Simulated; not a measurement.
C2H3NO, SMILES `[H]/N=C/C=O` (N–C–C–O torsion 180°) (charge 0, multiplicity 1).

Cartesian coordinates (Å):
SMILES: [H]/N=C/C=O
```xyz
7

N      1.1582    -0.7513    -0.1831
C      0.3759     0.2334    -0.0361
C     -1.0827    -0.0395     0.1349
O     -1.8958     0.8369     0.2803
H      2.1291    -0.4554    -0.2914
H      0.6656     1.2886    -0.0211
H     -1.3504    -1.1126     0.1165
```
Charge 0, spin multiplicity 1.

Frozen-core energies in 6-31g from the program at a geometry from B3LYP-D3(BJ)/def2-TZVP; the HF reference has <S^2> = 0.00 (restricted, and unstable towards unrestricted orbitals) and the T1 diagnostic is 0.015.

```
level     energy (Ha)  difference from CCSDT(Q) (mHa)
--------  -----------  ------------------------------
HF         -206.65289                          445.38
MP2        -207.06246                           35.81
CCSD       -207.08274                           15.54
CCSD(T)    -207.09599                            2.28
CCSDT      -207.09654                            1.73
CCSDT(Q)   -207.09827                            0.00
```
